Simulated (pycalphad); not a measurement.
Freezing of Sn-Al alloys with rising Al

Computed with pycalphad from the COST 507 light-alloy database (1999), at 1 atm. The data set is of 1999 and partly superseded. Amounts are mole fractions of atoms.

Scheil-Gulliver runs (no diffusion in the solid, steps of 4 K) beside full equilibrium.

| alloy | liquidus (°C) | Scheil, half solid (°C) | Scheil, 80 % solid (°C) | Scheil, invariant end (°C) | liquid left at that end | equilibrium solidus (°C) |
|---|---|---|---|---|---|---|
| Sn-3.223Al (wt.%) | 410 | at the invariant end | at the invariant end | 229 | 0.89 | 229 |
| Sn-7.236Al (wt.%) | 495 | at the invariant end | at the invariant end | 229 | 0.76 | 229 |
| Sn-19.19Al (wt.%) | 573 | 243 | at the invariant end | 229 | 0.50 | 229 |
